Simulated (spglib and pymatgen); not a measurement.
CaMn28: a form to analyse

CaMn28: cubic, a = 8.7621 Å, b = 8.7621 Å, c = 8.7621 Å, α = 90.00°, β = 90.00°, γ = 90.00°.

Q: Give the spacings of the planes (2 1 -2) and (-1 3 -1) and the angle between them.

A: d(2 1 -2) = 2.921 Å, d(-1 3 -1) = 2.642 Å, angle between normals 72.5°; both lie in the zone [547].

Q: Give the spacings of the planes (311) and (2 -2 3) and the angle between them.

A: d(311) = 2.642 Å, d(2 -2 3) = 2.125 Å, angle between normals 59.2°; both lie in the zone [5 -7 -8].

Q: Compute d for (311) and (320) and their interplanar angle.

A: d(311) = 2.642 Å, d(320) = 2.430 Å, angle between normals 23.1°; both lie in the zone [-2 3 3].

Coordinates from mp-1194089 of the Materials Project (computed, not measured). Worked out with spglib and pymatgen to 0.01 Å.
